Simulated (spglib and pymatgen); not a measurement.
Space group I4/mcm (No. 140); a = 8.677 Å, b = 8.677 Å, c = 12.162 Å, α = 90.00°, β = 90.00°, γ = 90.00°

| atom | site | symmetry | x | y | z |
|---|---|---|---|---|---|
| La | 4a | 422 | 0.0000 | 0.0000 | 0.2500 |
| La | 8h | m.2m | 0.1658 | 0.3342 | 0.0000 |
| In | 16l | ..m | 0.3575 | 0.1425 | 0.1850 |
| Ge | 4c | 4/m.. | 0.0000 | 0.0000 | 0.0000 |

List all atoms of the conventional cell.

32 atoms, in fractional coordinates:

| atom | x | y | z |
|---|---|---|---|
| La | 0.0000 | 0.0000 | 0.2500 |
| La | 0.0000 | 0.0000 | 0.7500 |
| La | 0.5000 | 0.5000 | 0.2500 |
| La | 0.5000 | 0.5000 | 0.7500 |
| La | 0.1658 | 0.3342 | 0.0000 |
| La | 0.1658 | 0.6658 | 0.5000 |
| La | 0.3342 | 0.1658 | 0.5000 |
| La | 0.3342 | 0.8342 | 0.0000 |
| La | 0.6658 | 0.1658 | 0.0000 |
| La | 0.6658 | 0.8342 | 0.5000 |
| La | 0.8342 | 0.3342 | 0.5000 |
| La | 0.8342 | 0.6658 | 0.0000 |
| In | 0.1425 | 0.3575 | 0.3150 |
| In | 0.1425 | 0.3575 | 0.6850 |
| In | 0.1425 | 0.6425 | 0.1850 |
| In | 0.1425 | 0.6425 | 0.8150 |
| In | 0.3575 | 0.1425 | 0.1850 |
| In | 0.3575 | 0.1425 | 0.8150 |
| In | 0.3575 | 0.8575 | 0.3150 |
| In | 0.3575 | 0.8575 | 0.6850 |
| In | 0.6425 | 0.1425 | 0.3150 |
| In | 0.6425 | 0.1425 | 0.6850 |
| In | 0.6425 | 0.8575 | 0.1850 |
| In | 0.6425 | 0.8575 | 0.8150 |
| In | 0.8575 | 0.3575 | 0.1850 |
| In | 0.8575 | 0.3575 | 0.8150 |
| In | 0.8575 | 0.6425 | 0.3150 |
| In | 0.8575 | 0.6425 | 0.6850 |
| Ge | 0.0000 | 0.0000 | 0.0000 |
| Ge | 0.0000 | 0.0000 | 0.5000 |
| Ge | 0.5000 | 0.5000 | 0.0000 |
| Ge | 0.5000 | 0.5000 | 0.5000 |

Coordinates from mp-1189294 of the Materials Project (computed, not measured). By spglib and pymatgen, symprec 0.01 Å.
